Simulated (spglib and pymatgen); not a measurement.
**LuCoSn: one structure**

```cif
data_Co4Lu4Sn4
_chemical_formula_sum 'Lu4 Co4 Sn4'
_space_group_name_H-M_alt 'Pnma'
_space_group_IT_number 62
_space_group_name_Hall '-P 2ac 2n'
_cell_length_a 6.92237
_cell_length_b 4.45036
_cell_length_c 7.56072
_cell_angle_alpha 90.000
_cell_angle_beta 90.000
_cell_angle_gamma 90.000
loop_
_space_group_symop_operation_xyz
  'x, y, z'
  '-x, -y, -z'
  '-x+1/2, -y, z+1/2'
  'x+1/2, y, -z+1/2'
  'x+1/2, -y+1/2, -z+1/2'
  '-x+1/2, y+1/2, z+1/2'
  '-x, y+1/2, -z'
  'x, -y+1/2, z'
loop_
_atom_site_label
_atom_site_type_symbol
_atom_site_symmetry_multiplicity
_atom_site_Wyckoff_symbol
_atom_site_fract_x
_atom_site_fract_y
_atom_site_fract_z
_atom_site_occupancy
Lu1 Lu 4 c 0.01315 0.75000 0.29780 1
Co1 Co 4 c 0.19625 0.25000 0.08353 1
Sn1 Sn 4 c 0.30632 0.25000 0.41217 1
```

### Question
Which lines does a powder of this crystal give with Cu Kα radiation (λ = 1.54184 Å)?

### Answer
Simulated powder pattern, Cu Kα, λ = 1.54184 Å (kinematic, ideal powder, no thermal factors, no anomalous dispersion; the 30 strongest lines at most, above 1 %, up to 2θ = 90°):

```csv
2θ (°),d (Å),I/Imax (%),hkl
23.19,3.835,13,(011)
26.57,3.355,5.6,(111)
26.87,3.318,5.6,(102)
32.78,2.732,4.7,(210)
33.69,2.660,46,(112)
34.92,2.570,100,(211)
35.15,2.553,38,(202)
38.00,2.368,13,(103)
40.54,2.225,37,(020)
40.89,2.207,19,(301)
41.16,2.193,47,(013)
52.91,1.731,5.4,(400)
53.87,1.702,5.4,(303)
54.37,1.687,6.8,(114)
54.72,1.677,21,(222)
55.38,1.659,4.6,(204)
56.77,1.622,8.2,(123)
58.51,1.577,8.5,(411)
58.94,1.567,13,(321)
62.91,1.477,8.7,(105)
67.42,1.389,21,(314)
68.71,1.366,5.0,(420)
69.15,1.359,4.5,(413)
69.40,1.354,5.7,(132)
69.54,1.352,5.0,(323)
70.13,1.342,13,(231)
74.17,1.278,8.0,(033)
76.31,1.248,11,(512)
77.57,1.231,9.5,(125)
80.41,1.194,4.6,(116)
```

The structure is the DFT-relaxed one (GGA, GGA+U or r2SCAN) of Materials Project entry mp-1102047. (spglib and pymatgen; tolerance 0.01 Å.)
